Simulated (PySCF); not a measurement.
Gas-phase reaction: 3 GaH2Cl + 2 CH3 + C4H6 (butadiene) → 3 Ga(CH3)2Cl

Energies from PySCF, thermal terms from the rigid-rotor harmonic-oscillator model, ideal gas at 1 bar. † marks an energy on the PBE0/def2-TZVP geometry and frequencies. MP2 and CCSD(T) freeze the core. Open shells (unrestricted): CH3 (multiplicity 2); the rest are closed-shell singlets. Ga: all electrons, no relativistic terms. GaH2Cl, Ga(CH3)2Cl: computed as isolated molecules; such fragments, hydroxides, amides, oligomers or adducts are transient or little studied in the gas. MP2 isn't extrapolated to the basis-set limit. CCSD(T) isn't extrapolated to the basis-set limit.

| level | ΔH°(298 K), kJ |
|---|---|
| CCSD(T)/def2-SVP† | -699 |
| HF/def2-TZVP† | -529 |
| M06-2X/def2-TZVP† | -791 |
| MP2/def2-TZVPP† | … |
| PBE/def2-TZVP† | … |
| LDA/def2-TZVP† | -881 |
| ωB97M-V/def2-TZVP† | … |
| ωB97X-V/def2-TZVP† | … |

Some entries are withheld; supply them.


- MP2/def2-TZVPP†, ΔH°(298 K), kJ: -812
- PBE/def2-TZVP†, ΔH°(298 K), kJ: -744
- ωB97M-V/def2-TZVP†, ΔH°(298 K), kJ: -762
- ωB97X-V/def2-TZVP†, ΔH°(298 K), kJ: -771
